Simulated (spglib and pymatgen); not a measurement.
Space group Cmc2₁ (No. 36); a = 5.036 Å, b = 7.126 Å, c = 13.226 Å, α = β = γ = 90.00°

| atom | site | symmetry | x | y | z |
|---|---|---|---|---|---|
| Hg | 4a | m.. | 0.0000 | 0.1703 | 0.5012 |
| I | 4a | m.. | 0.0000 | 0.1055 | 0.1340 |
| Br | 4a | m.. | 0.0000 | 0.4318 | 0.3768 |

Q: What layers does a cut along (110) meet, and what is the surface unit cell?

A: Surface mesh 4.363 Å × 13.226 Å, angle 90.0°, area 57.71 Å². The stacking repeats (up to a lateral shift) every 4.113 Å. Layers (atoms within 0.1 Å grouped), per mesh:

| layer | height (Å) | atoms | gap to next (Å) |
|---|---|---|---|
| 1 | 0.00 | Hg | 0.27 |
| 2 | 0.27 | I | 0.87 |
| 3 | 1.13 | I | 0.27 |
| 4 | 1.40 | Hg | 1.08 |
| 5 | 2.48 | Br | 0.56 |
| 6 | 3.04 | Br | 1.08 |

Coordinates from mp-570172 of the Materials Project (computed, not measured). Analysis: spglib and pymatgen, 0.01 Å.
